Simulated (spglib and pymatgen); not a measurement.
Tb₂GaNi₂ in Immm

```cif
data_Ga2Ni4Tb4
_chemical_formula_sum 'Tb4 Ga2 Ni4'
_space_group_name_H-M_alt 'Immm'
_space_group_IT_number 71
_space_group_name_Hall '-I 2 2'
_cell_length_a 4.18437
_cell_length_b 5.31640
_cell_length_c 8.21090
_cell_angle_alpha 90.000
_cell_angle_beta 90.000
_cell_angle_gamma 90.000
loop_
_atom_site_label
_atom_site_type_symbol
_atom_site_symmetry_multiplicity
_atom_site_Wyckoff_symbol
_atom_site_fract_x
_atom_site_fract_y
_atom_site_fract_z
_atom_site_occupancy
Tb1 Tb 4 j 0.00000 0.50000 0.20139 1
Ga1 Ga 2 a 0.00000 0.00000 0.00000 1
Ni1 Ni 4 h 0.00000 0.23349 0.50000 1
```

### Question
Do the factor-group analysis of the Γ-point phonons.

### Answer
Point group mmm, 5 atoms in the primitive cell, 15 modes. Γ = 2Ag + B1g + B2g + 2B3g + 3B1u + 3B2u + 3B3u. Acoustic: B1u + B2u + B3u. IR active: 2B1u + 2B2u + 2B3u. Raman active: 2Ag + B1g + B2g + 2B3g. Silent: none. (Labels as in phonopy's character tables, standard setting.)

Coordinates from mp-1207034 of the Materials Project (computed, not measured). By spglib and pymatgen, symprec 0.01 Å.
